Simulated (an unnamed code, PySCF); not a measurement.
C2HF4, charge +1, singlet, at a GFN2-xTB geometry (a state made from the parent by changing its charge). Base run: R2SCAN/6-31G* in PySCF.

Here is a job for PySCF.
```python
from pyscf import gto, scf, dft

mol = gto.M(
    atom='''
F     1.21847854   -1.25912768    0.18892919
C     0.71699438   -0.14123909   -0.08720669
F     1.52571455    0.72625040   -0.50054188
C    -0.77317531    0.06414834   -0.15981613
F    -1.45496355   -0.71136926    0.66033986
F    -1.13970605    1.32584409   -0.04713228
H    -1.00862588   -0.27183330   -1.23221713
''',
    basis='6-31g*',
    charge=1,
    verbose=4,
)

mf = dft.RKS(mol)
mf.xc = 'r2scan'
mf.kernel()
```

The same geometry, method and basis name were run in the unnamed code and PySCF, at each program's defaults and at the settings that a row names. The base is PySCF at its defaults. Differences at the defaults can come from grids, fitting, cores and function types together.

```tsv
code and settings	ΔE vs base (mEh)	basis functions	E (Eh)	SCF cycles
PySCF, defaults (exact integrals, its default grid, spherical functions)	0.000	86	-475.56320	11
unnamed code, defaults (factorised integrals, its default grid, Cartesian functions)	-4.036	92	-475.56723	-
PySCF, density fitting with def2-universal-jkfit	-0.134	86	-475.56333	11
PySCF, fine grid	-0.048	86	-475.56324	10
unnamed code, high accuracy, Cartesian functions as the basis file defines them	-4.032	92	-475.56723	-
```
